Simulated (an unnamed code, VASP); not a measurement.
# ZrSe2: VASP beside the unnamed code, part 2 of 2

Aim: how closely do two programs agree when they are given the same cell, functional and k mesh? Of the first pair: The structure shown is the start of the unnamed-code relaxation below; VASP solves that cell, so the two are compared at the walk's first step.

VASP 6.6.1 and the unnamed code.

So far: The structure; the unnamed code: relaxation, PBE with D3(BJ); VASP: single point, PBE with D3(BJ), start cell, pair 1.

## 3. VASP: single point, PBE with D3(BJ), start cell, pair 1 (continued)

Level of this step: PBE with D3(BJ); plane waves and PAW (Zr_sv, Se) (VASP).

Numbers of over 12 decimals in the logs are rounded to 6 here.

Parts of OUTCAR (step 3):

```text
ion  position               nearest neighbor table
   1  0.000  0.000  0.500-   3 2.70   2 2.70   2 2.70   3 2.70   3 2.70   2 2.70
   2  0.333  0.667  0.547-   1 2.70   1 2.70   1 2.70
   3  0.667  0.333  0.453-   1 2.70   1 2.70   1 2.70

  LATTYP: Found a hexagonal cell.
 ALAT       =     3.7900000000
 C/A-ratio  =     8.8390501319

 Subroutine GETGRP returns: Found 12 space group operations
 (whereof 12 operations were pure point group operations)

The static configuration has the point symmetry D_3d.

 Found      7 irreducible k-points:

   k-points           NKPTS =      7   k-points in BZ     NKDIM =      7   number of bands    NBANDS=     18

   dimension x,y,z NGX =    28 NGY =   28 NGZ =  224
   dimension x,y,z NGXF=    56 NGYF=   56 NGZF=  448

   ENCUT  =  400.0 eV  29.40 Ry    5.42 a.u.   6.18  6.18 54.63*2*pi/ulx,y,z

   NELECT =      24.0000    total number of electrons

 k-points in reciprocal lattice and weights: Automatic mesh
   0.00000000  0.00000000  0.00000000       0.028
   0.16666667 -0.00000000  0.00000000       0.167
   0.33333333  0.00000000  0.00000000       0.167
   0.50000000  0.00000000  0.00000000       0.083
   0.16666667  0.16666667  0.00000000       0.167
   0.33333333  0.16666667  0.00000000       0.333
   0.33333333  0.33333333  0.00000000       0.056

 dipolmoment           0.000000      0.000000     -0.000000 electrons x Angstroem

 average (electrostatic) potential at core
       1 -88.2392       2 -61.3021       3 -61.3021

 E-fermi :  -3.5492

 k-point     1 :       0.0000    0.0000    0.0000
  band No.  band energies     occupation
    ...
      8      -6.2925      2.00000
      9      -6.2925      2.00000
     10      -4.9137      2.00000
     11      -3.7835      1.99998
     12      -3.7835      1.99998
     13      -2.6766      0.00000
     14      -2.6766      0.00000
     15      -2.0847      0.00000
     16       0.7181      0.00000
     17       0.7181      0.00000
    ...

 k-point     2 :       0.1667   -0.0000    0.0000
  band No.  band energies     occupation
    ...
      8      -6.8391      2.00000
      9      -6.1785      2.00000
     10      -5.3783      2.00000
     11      -4.4924      2.00000
     12      -4.4486      2.00000
     13      -2.7130      0.00000
     14      -1.9329      0.00000
     15      -1.6039      0.00000
     16      -0.1808      0.00000
     17       0.5871      0.00000
    ...

 k-point     3 :       0.3333    0.0000    0.0000
  band No.  band energies     occupation
    ...
      8      -7.0405      2.00000
      9      -6.4631      2.00000
     10      -6.1355      2.00000
     11      -4.9246      2.00000
     12      -4.8526      2.00000
     13      -3.1324      0.00000
     14      -1.3602      0.00000
     15      -1.0883      0.00000
     16       0.4622      0.00000
     17       0.7648      0.00000
    ...

 Edisp (eV)   -0.80478

  Total      -0.48714    -0.48714    -0.10174    -0.00000     0.00000     0.00000
  in kB      -1.87288    -1.87288    -0.39115    -0.00000     0.00000     0.00000
  external pressure =       -1.38 kB  Pullay stress =        0.00 kB

  energy-cutoff  :      400.00
  volume of cell :      416.73
      direct lattice vectors                 reciprocal lattice vectors
     3.790000000  0.000000000  0.000000000     0.263852243  0.152335176  0.000000000
    -1.895000000  3.282236000  0.000000000     0.000000000  0.304670353  0.000000000
     0.000000000  0.000000000 33.500000000     0.000000000  0.000000000  0.029850746

 POSITION                                       TOTAL-FORCE (eV/Angst)
 -----------------------------------------------------------------------------------
      0.00000      0.00000     16.75000        -0.000000     -0.000000      0.000000
      0.00000      2.18816     18.33000         0.000000      0.000000     -0.017989
      1.89500      1.09408     15.17000        -0.000000     -0.000000      0.017989
 -----------------------------------------------------------------------------------
    total drift:                                0.000000     -0.000357     -0.000000

  FREE ENERGIE OF THE ION-ELECTRON SYSTEM (eV)
  ---------------------------------------------------
  free  energy   TOTEN  =       -20.3786858675 eV

  energy  without entropy=      -20.3786853997  energy(sigma->0) =      -20.37868563

 vacuum level on the upper side and lower side of the slab         1.817         1.817

 total charge
# of ion       s       p       d       tot
------------------------------------------
    1        2.168   6.008   1.442   9.618
    2        1.461   2.404   0.026   3.891
    3        1.461   2.404   0.026   3.891
--------------------------------------------------
tot          5.090  10.816   1.493  17.399

[... 3 further parts left out ...]
```

## 4. Side by side

Known differences besides the potentials themselves: the unnamed code cuts the interaction across the vacuum, VASP repeats the sheet with a dipole correction (LDIPOL); the data sets hold 44 valence electrons in the unnamed code (on its PAW soft_1 files) and 24 in VASP; the cutoff is 420 eV in the unnamed code and 400 eV in VASP. Total energies have different zeros and are not compared.

The largest component of a force difference here is 18 meV/Å. Where the cell holds vacuum, a pressure given here is an average over it and none of the material.

## 5. The unnamed code: relaxation, PBE with D3(BJ)

This run makes the geometry at which the two programs are then compared.

The structure compared here is the end of the unnamed-code relaxation.

This is the run of step 2 again, met here at its other cell.

## 6. VASP: single point, PBE with D3(BJ), relaxed cell, pair 2

The same cell, functional, mesh and smearing now go to VASP, with its own data sets.

The input, INCAR:

```
SYSTEM = ZrSe2
PREC = Accurate
ENCUT = 400
EDIFF = 1E-06
NELM = 120
ISMEAR = -1
SIGMA = 0.02
LREAL = .FALSE.
ALGO = Normal
GGA = PE
IVDW = 12
NBANDS = 18
LASPH = .TRUE.
LORBIT = 11
LWAVE = .FALSE.
LCHARG = .FALSE.
ISIF = 2
LDIPOL = .TRUE.
IDIPOL = 3
DIPOL = 0.5 0.5 0.5
LVHAR = .TRUE.
GGA_COMPAT = .FALSE.
EFERMI = MIDGAP
NELMDL = -8
KPAR = 2
```

The input, POSCAR:

```
ZrSe2
1.0
    3.7636557258      0.0000000000      0.0000000000
   -1.8818278629      3.2594214697      0.0000000000
    0.0000000000      0.0000000000     33.5000000000
Zr Se
1 2
Direct
    0.0000000000      0.0000000000      0.5000000000
    0.3333333333      0.6666666667      0.5474056059
    0.6666666667      0.3333333333      0.4525943941
```

The input, KPOINTS:

```
Automatic mesh
0
Gamma
6 6 1
0 0 0
```

The projector-augmented-wave data sets are Zr_sv and Se (PBE family, release 64).

The run is started by

```
$ mpirun -np 2 vasp_std
```

What it wrote:

```text
[... set-up lines as in an earlier step ...]
 entering main loop
       N       E                     dE             d eps       ncg     rms          rms(c)
DAV:   1     0.125616746406E+03    0.12562E+03   -0.89801E+03   356   0.760E+02
DAV:   2    -0.483541592198E+01   -0.13045E+03   -0.12743E+03   332   0.184E+02
DAV:   3    -0.208833756439E+02   -0.16048E+02   -0.16010E+02   454   0.548E+01
DAV:   4    -0.212032082964E+02   -0.31983E+00   -0.31915E+00   376   0.834E+00
[...]
DAV:  23    -0.195660218143E+02   -0.28855E-05   -0.77375E-08   238   0.699E-04    0.969E-05
DAV:  24    -0.195660228830E+02   -0.10687E-05   -0.27708E-08   208   0.421E-04    0.105E-04
DAV:  25    -0.195660231637E+02   -0.28074E-06   -0.44447E-09   208   0.209E-04
   1 F= -.20381438E+02 E0= -.20381437E+02  d E =-.275344E-05
```

From OUTCAR (step 6):

```text
 Edisp (eV)   -0.81542

  Total       0.01118     0.01118     0.01490    -0.00000     0.00000     0.00000
  in kB       0.04361     0.04361     0.05809    -0.00000     0.00000     0.00000
  external pressure =        0.05 kB  Pullay stress =        0.00 kB

 POSITION                                       TOTAL-FORCE (eV/Angst)
 -----------------------------------------------------------------------------------
      0.00000      0.00000     16.75000        -0.000000      0.000000      0.000000
     -0.00000      2.17295     18.33809        -0.000000      0.000000      0.018820
      1.88183      1.08647     15.16191         0.000000      0.000000     -0.018820
 -----------------------------------------------------------------------------------
    total drift:                               -0.000000      0.000000      0.000000

  FREE ENERGIE OF THE ION-ELECTRON SYSTEM (eV)
  ---------------------------------------------------
  free  energy   TOTEN  =       -20.3814381911 eV

  energy  without entropy=      -20.3814354376  energy(sigma->0) =      -20.38143681

[... 1 part as in an earlier step ...]

[... 2 further parts left out ...]
[key lines of the parts left out:]
E-fermi :  -3.5051
```

## 7. Side by side

What differs besides the data sets and the points named for the pairs above, as far as they apply: the data sets hold 44 valence electrons in the unnamed code (on its PAW soft_1 files) and 24 in VASP. Total energies have different zeros and are not compared.

Compared:

```
              quantity  unnamed  VASP  difference
gap on the k mesh (eV)   0.400  0.400      +0.001
```

The largest component of a force difference here is 19 meV/Å. A gap on the mesh is an upper bound, since the band edges may lie between its points. Where the cell holds vacuum, a pressure given here is an average over it and none of the material.

## 8. What came out

```
r.m.s. force difference (single point, PBE with D3(BJ), start cell, pair 1)           : 8.5 meV/Å
difference in gap on the k mesh (single point, PBE with D3(BJ), relaxed cell, pair 2) : 5.3e-4 eV
r.m.s. force difference (single point, PBE with D3(BJ), relaxed cell, pair 2)         : 8.9 meV/Å
```

In words: The r.m.s. force difference is 8.9 meV/Å (single point, PBE with D3(BJ), relaxed cell, pair 2), within the 12 meV/Å picked in this series as the mark of a large difference. The data sets hold unlike numbers of valence electrons (44 in the unnamed code and 24 in VASP), so part of the differences may come from the potentials. How closely two codes agree says nothing of how well the functional describes the real material.

[Lines on the potential files, build, host, timing and source positions are cut from VASP's logs without a mark.]

[Logs are printed without paths, hosts, clocks, repeated set-up lines and the standing remarks that a program may print on its own settings, such as how far it seeks lower states.]

[Hosts, paths, dates, database ids (printed as entryN), source tags and the programs' standing remarks are cut or masked in the printed files.]

[VASP runs that did not converge can be left out without a line of their own.]
